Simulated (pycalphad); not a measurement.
## Phase fractions of Al-21.86Sn-0.4Zn (at.%)

Source of the numbers: pycalphad with the COST 507 light-alloy database (1999); pressure 1 atm. The data set is of 1999 and partly superseded. Amounts are mole fractions of atoms.

```tsv
T (K)	LIQUID	FCC_A1	BCT_A5
880	1.000	-	-
840	…	…	-
800	0.331	0.669	-
760	…	…	-
720	0.266	0.734	-
680	0.251	0.749	-
640	0.241	0.759	-
600	0.234	0.766	-
560	0.229	0.771	-
520	0.226	0.774	-
480	-	0.780	0.220
440	-	0.780	0.220
400	-	0.781	0.219
360	-	0.781	0.219
```

Task: What belongs in the gaps?

Result: 
- 840, LIQUID: 0.430
- 840, FCC_A1: 0.570
- 760, LIQUID: 0.290
- 760, FCC_A1: 0.710

FCC_A1 is fcc; BCT_A5 is bct (Sn).
